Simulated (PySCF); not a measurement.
BH3OSe, SMILES OB[SeH].

Geometry: PBE0-D3(BJ)/def2-TZVP. One conformer was computed; it need not be the lowest.

Vertical ionisation energy (IE) and electron affinity (EA) in eV. Rows of orbital energies are one-electron estimates. Where ΔSCF, EOM or ADC give a negative EA the extra electron is unbound and the value depends on the basis.

```json
[
 {"level": "−ε(HOMO), −ε(LUMO), PBE/def2-TZVPD (PySCF)", "IE": "6.34", "EA": "1.28"},
 {"level": "ADC(2)/aug-cc-pVDZ (PySCF)", "IE": "9.42", "EA": "-0.51"}
]
```

Beyond the first one, list the lowest photoelectron lines from ADC(2)/aug-cc-pVDZ run with PySCF with their pole strengths (two spins summed). (An estimate is asked for; the answer gives what the named calculation found.)

10.67 eV (1.80), 12.62 eV (1.73), 12.68 eV (1.83), 13.99 eV (1.73), 15.34 eV (1.79).
